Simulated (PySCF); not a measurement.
Gas-phase reaction: C4H10 (isobutane) + 5 HNC ⇌ 4 CH3CN + CH2NH

Method: PySCF energies plus ideal-gas RRHO corrections (1 bar). † marks an energy on the PBE0/def2-TZVP geometry and frequencies; other levels use their own. 6-31G* has spherical d functions here. All species are closed-shell singlets. B3LYP is the form with VWN-RPA correlation. CH2NH: computed as isolated molecules; such fragments, hydroxides, amides, oligomers or adducts are transient or little studied in the gas. The harmonic model lacks anharmonicity and excited electronic states, which grow with temperature; levels with a mode under 35 cm⁻¹ are left out. Internal rotation in C4H10 (isobutane) is treated as a harmonic vibration of one conformer, which makes the entropy rough.

ΔH° and ΔS° at 298 K: B3LYP/def2-TZVP† -462 kJ, -122 J/K; HF/6-31G* -407 kJ, -118 J/K; M06-2X/def2-TZVP† -422 kJ, -122 J/K; PBE/def2-TZVP† -504 kJ, -122 J/K; PBE0/def2-SVP† -483 kJ, -122 J/K.

Q: With the heat capacities included, give log10 K (1 bar) at 600, 1000, 1200, 1800, 2500 K from B3LYP/def2-TZVP†, HF/6-31G*, M06-2X/def2-TZVP†, PBE/def2-TZVP†, PBE0/def2-SVP†.

A: 
```
T (K)  B3LYP/def2-TZVP†  HF/6-31G*  M06-2X/def2-TZVP†  PBE/def2-TZVP†  PBE0/def2-SVP†
-----  ----------------  ---------  -----------------  --------------  --------------
600                33.3       28.7               29.9            37.0            35.2
1000               16.7       13.9               14.6            18.9            17.8
1200               12.5       10.2               10.7            14.3            13.4
1800                5.4        3.8                4.2             6.6             6.0
2500                1.4        0.2                0.5             2.3             1.8
```
